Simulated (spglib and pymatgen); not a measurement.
CaSiO3: a form to analyse

Space group P2₁/c (No. 14); a = 7.084 Å, b = 7.325 Å, c = 15.435 Å, α = 90.00°, β = 95.46°, γ = 90.00°

```json
[
 {"atom": "Ca", "site": "4e", "symmetry": "1", "x": "0.0292", "y": "0.1244", "z": "0.2526"},
 {"atom": "Ca", "site": "4e", "symmetry": "1", "x": "0.2635", "y": "0.3785", "z": "0.1022"},
 {"atom": "Ca", "site": "4e", "symmetry": "1", "x": "0.2605", "y": "0.8731", "z": "0.1000"},
 {"atom": "Si", "site": "4e", "symmetry": "1", "x": "0.5569", "y": "0.1236", "z": "0.1985"},
 {"atom": "Si", "site": "4e", "symmetry": "1", "x": "0.7691", "y": "0.4076", "z": "0.0925"},
 {"atom": "Si", "site": "4e", "symmetry": "1", "x": "0.2308", "y": "0.3414", "z": "0.4077"},
 {"atom": "O", "site": "4e", "symmetry": "1", "x": "0.4071", "y": "0.4446", "z": "0.3642"},
 {"atom": "O", "site": "4e", "symmetry": "1", "x": "0.5939", "y": "0.3032", "z": "0.1358"},
 {"atom": "O", "site": "4e", "symmetry": "1", "x": "0.2730", "y": "0.1241", "z": "0.3903"},
 {"atom": "O", "site": "4e", "symmetry": "1", "x": "0.3305", "y": "0.1250", "z": "0.2014"},
 {"atom": "O", "site": "4e", "symmetry": "1", "x": "0.7006", "y": "0.1235", "z": "0.2855"},
 {"atom": "O", "site": "4e", "symmetry": "1", "x": "0.2372", "y": "0.6280", "z": "0.0099"},
 {"atom": "O", "site": "4e", "symmetry": "1", "x": "0.2340", "y": "0.1225", "z": "0.0093"},
 {"atom": "O", "site": "4e", "symmetry": "1", "x": "0.0361", "y": "0.3872", "z": "0.3481"},
 {"atom": "O", "site": "4e", "symmetry": "1", "x": "0.0351", "y": "0.8609", "z": "0.3494"}
]
```

**Question.** Compute the powder pattern for Ag Kα radiation (λ = 0.560885 Å).

**Answer.** Simulated powder pattern, Ag Kα, λ = 0.560885 Å (kinematic, ideal powder, no thermal factors, no anomalous dispersion; the 30 strongest lines at most, above 1 %, up to 2θ = 30°):

```json
[
 {"2θ (°)": "4.18", "I/Imax (%)": "7.0", "hkl": "(002)"},
 {"2θ (°)": "8.37", "I/Imax (%)": "16", "hkl": "(004)"},
 {"2θ (°)": "8.61", "I/Imax (%)": "6.7", "hkl": "(-1 1 3)"},
 {"2θ (°)": "9.12", "I/Imax (%)": "20", "hkl": "(200)"},
 {"2θ (°)": "9.67", "I/Imax (%)": "27", "hkl": "(-2 0 2)"},
 {"2θ (°)": "10.17", "I/Imax (%)": "6.7", "hkl": "(-2 1 1)"},
 {"2θ (°)": "10.40", "I/Imax (%)": "20", "hkl": "(202)"},
 {"2θ (°)": "10.62", "I/Imax (%)": "6.7", "hkl": "(-2 1 2)"},
 {"2θ (°)": "10.80", "I/Imax (%)": "100", "hkl": "(023)"},
 {"2θ (°)": "11.79", "I/Imax (%)": "5.1", "hkl": "(-2 0 4)"},
 {"2θ (°)": "12.57", "I/Imax (%)": "5.6", "hkl": "(006)"},
 {"2θ (°)": "12.97", "I/Imax (%)": "6.3", "hkl": "(204)"},
 {"2θ (°)": "12.99", "I/Imax (%)": "13", "hkl": "(221)"},
 {"2θ (°)": "13.68", "I/Imax (%)": "10", "hkl": "(025)"},
 {"2θ (°)": "13.95", "I/Imax (%)": "14", "hkl": "(-3 0 2)"},
 {"2θ (°)": "14.74", "I/Imax (%)": "20", "hkl": "(125)"},
 {"2θ (°)": "15.90", "I/Imax (%)": "6.1", "hkl": "(-2 2 5)"},
 {"2θ (°)": "17.13", "I/Imax (%)": "6.2", "hkl": "(027)+(-2 1 7)"},
 {"2θ (°)": "17.37", "I/Imax (%)": "4.9", "hkl": "(-1 2 7)+(018)"},
 {"2θ (°)": "17.62", "I/Imax (%)": "23", "hkl": "(040)"},
 {"2θ (°)": "17.95", "I/Imax (%)": "6.0", "hkl": "(323)"},
 {"2θ (°)": "18.31", "I/Imax (%)": "9.9", "hkl": "(400)"},
 {"2θ (°)": "18.68", "I/Imax (%)": "15", "hkl": "(-3 2 5)"},
 {"2θ (°)": "18.77", "I/Imax (%)": "10", "hkl": "(-2 2 7)"},
 {"2θ (°)": "20.10", "I/Imax (%)": "9.1", "hkl": "(227)"},
 {"2θ (°)": "20.13", "I/Imax (%)": "8.0", "hkl": "(-2 4 2)"},
 {"2θ (°)": "21.82", "I/Imax (%)": "9.2", "hkl": "(423)"},
 {"2θ (°)": "22.14", "I/Imax (%)": "5.6", "hkl": "(-2 0 10)"},
 {"2θ (°)": "23.77", "I/Imax (%)": "6.1", "hkl": "(2 0 10)"},
 {"2θ (°)": "25.51", "I/Imax (%)": "6.6", "hkl": "(440)"}
]
```

Structure: Materials Project mp-5733, relaxed with DFT. Worked out with spglib and pymatgen to 0.01 Å.
